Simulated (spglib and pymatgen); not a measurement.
SrFe2AsP in I4mm

Space group I4mm (No. 107); a = 3.881 Å, b = 3.881 Å, c = 11.620 Å, α = 90.00°, β = 90.00°, γ = 90.00°

| atom | site | symmetry | x | y | z |
|---|---|---|---|---|---|
| Sr | 2a | 4mm | 0.0000 | 0.0000 | 0.9962 |
| Fe | 4b | 2mm. | 0.0000 | 0.5000 | 0.2564 |
| P | 2a | 4mm | 0.0000 | 0.0000 | 0.3447 |
| As | 2a | 4mm | 0.0000 | 0.0000 | 0.6462 |

Q: Describe the stacking of atomic layers parallel to (110) and the surface mesh of an ideal cut.

A: Surface mesh 5.489 Å × 6.426 Å, angle 115.3°, area 31.89 Å². The stacking repeats (up to a lateral shift) every 2.744 Å. Layers (atoms within 0.1 Å grouped), per mesh:

| layer | height (Å) | atoms | gap to next (Å) |
|---|---|---|---|
| 1 | 0.00 | Fe2 | 1.37 |
| 2 | 1.37 | As P Sr | 1.37 |

Coordinates from mp-1218282 of the Materials Project (computed, not measured). Analysis: spglib and pymatgen, 0.01 Å.
